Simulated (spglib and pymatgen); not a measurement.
This cell was written in a non-standard basis with a shifted origin.

```xyz
18
Lattice="-0.3494 -7.5224 0.4126 9.0232 -5.8111 7.7376 -5.6731 4.8576 -1.0483" Properties=species:S:1:pos:R:3 pbc="T T T"
Ge     5.2560    -5.6896     6.5445
Ge    -1.2246    -6.2000     1.9403
Ge    -2.7796    -2.6888     1.2308
Ge     3.8274    -2.1225     5.8484
Ge     0.7263    -2.7538     2.7195
Ge     1.7500    -5.6247     5.0558
Ru     5.4884    -3.7416     4.9711
Ru    -1.4738    -3.9562     2.9666
Ru     3.2162    -7.1614     6.4024
Ru     0.7985    -0.5364     1.5353
Ru     2.7365    -3.5262     4.0458
Ru    -1.7751    -0.6207     0.1770
Ti    -0.3636    -3.4123     0.3655
Ti    -2.8615     2.3148     0.0229
Ti     1.3374    -5.3630     2.4160
Ti     5.8584    -8.2950     6.3070
Ti     1.9020    -0.7491     4.1050
Ti     4.2348    -6.0097     4.0567
```

Question: What is the symmetry of this crystal? Give space group, standard cell and sites.

Answer: Orthorhombic, point group mm2, Pearson symbol oI36; the primitive cell holds 18 atoms. Sites, in one of the equivalent choices of origin:

Space group Ima2 (No. 46); a = 7.243 Å, b = 11.458 Å, c = 6.616 Å, α = β = γ = 90.00°

| atom | site | symmetry | x | y | z |
|---|---|---|---|---|---|
| Ti | 4b | m.. | 0.2500 | 0.1952 | 0.2010 |
| Ti | 4b | m.. | 0.7500 | 0.2227 | 0.2291 |
| Ti | 4b | m.. | 0.2500 | 0.5016 | 0.0841 |
| Ge | 4b | m.. | 0.2500 | 0.5318 | 0.4944 |
| Ge | 8c | 1 | 0.0039 | 0.3324 | 0.0049 |
| Ru | 4a | ..2 | 0.0000 | 0.0000 | 0.2561 |
| Ru | 8c | 1 | 0.0384 | 0.3731 | 0.3772 |

Coordinates from mp-1188712 of the Materials Project (computed, not measured). By spglib and pymatgen, symprec 0.01 Å.
